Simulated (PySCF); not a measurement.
Gas-phase reaction: SnH2 + 2 HF ⇌ SnH2F2 + 2 H

Energies from PySCF, thermal terms from the rigid-rotor harmonic-oscillator model, ideal gas at 1 bar. † marks an energy on the PBE0/def2-TZVP geometry and frequencies. CCSD(T) freezes the core. Open shells (unrestricted): H (multiplicity 2); the rest are closed-shell singlets. Sn: scalar-relativistic def2 core potential, no spin-orbit coupling. SnH2, SnH2F2: computed as isolated molecules; such fragments, hydroxides, amides, oligomers or adducts are transient or little studied in the gas. CCSD(T) isn't extrapolated to the basis-set limit; its ΔH°(298 K) is 241.9 kJ in def2-SVP and 263.0 kJ in def2-TZVPP. The harmonic model lacks anharmonicity and excited electronic states, which grow with temperature; levels with a mode under 35 cm⁻¹ are left out.

ΔH° and ΔS° at 298 K: CCSD(T)/def2-SVP† 242 kJ, -55 J/K; CCSD(T)/def2-TZVPP† 263 kJ, -55 J/K; PBE0/def2-QZVP† 243 kJ, -55 J/K; r2SCAN/def2-TZVP† 217 kJ, -55 J/K; LDA/def2-TZVP† 251 kJ, -55 J/K.

With the heat capacities included, give log10 K (1 bar) at 500, 600, 1600, 2000, 2500 K from CCSD(T)/def2-SVP†, CCSD(T)/def2-TZVPP†, PBE0/def2-QZVP†, r2SCAN/def2-TZVP†, LDA/def2-TZVP†.


```
T (K)  CCSD(T)/def2-SVP†  CCSD(T)/def2-TZVPP†  PBE0/def2-QZVP†  r2SCAN/def2-TZVP†  LDA/def2-TZVP†
-----  -----------------  -------------------  ---------------  -----------------  --------------
500                -28.0                -30.3            -28.2              -25.4           -29.0
600                -23.7                -25.6            -23.8              -21.6           -24.6
1600                -9.7                -10.4             -9.7               -8.9           -10.0
2000                -7.9                 -8.4             -7.9               -7.2            -8.1
2500                -6.4                 -6.8             -6.4               -5.8            -6.5
```
